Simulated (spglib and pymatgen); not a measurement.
**Zr3Sc: one structure**

```yaml
crystal:
  lattice:
    - [6.52002, 0.00000, 0.00000]
    - [-3.26001, 5.64650, 0.00000]
    - [0.00000, 0.00000, 5.12767]
  atoms:
    - { symbol: Zr, position: [0.16725, 0.83275, 0.25000] }
    - { symbol: Zr, position: [0.83275, 0.16725, 0.75000] }
    - { symbol: Zr, position: [0.33450, 0.16725, 0.75000] }
    - { symbol: Zr, position: [0.66550, 0.83275, 0.25000] }
    - { symbol: Zr, position: [0.16725, 0.33450, 0.25000] }
    - { symbol: Zr, position: [0.83275, 0.66550, 0.75000] }
    - { symbol: Sc, position: [0.33333, 0.66667, 0.75000] }
    - { symbol: Sc, position: [0.66667, 0.33333, 0.25000] }
```

**Question.** Give the reciprocal lattice vectors (with 2π) and the volume of the Brillouin zone.

**Answer.** rows in 1/Å:
```
0.9637  0.5564  0.0000
0.0000  1.1128  0.0000
0.0000  0.0000  1.2253
```

Zone volume 1.314 Å⁻³.

**Question.** Reduce the Γ-centred 6×6×7 Monkhorst–Pack mesh by symmetry and time reversal: how many points are left?

**Answer.** 28 of 252.

Coordinates from mp-1188062 of the Materials Project (computed, not measured). (spglib and pymatgen; tolerance 0.01 Å.)
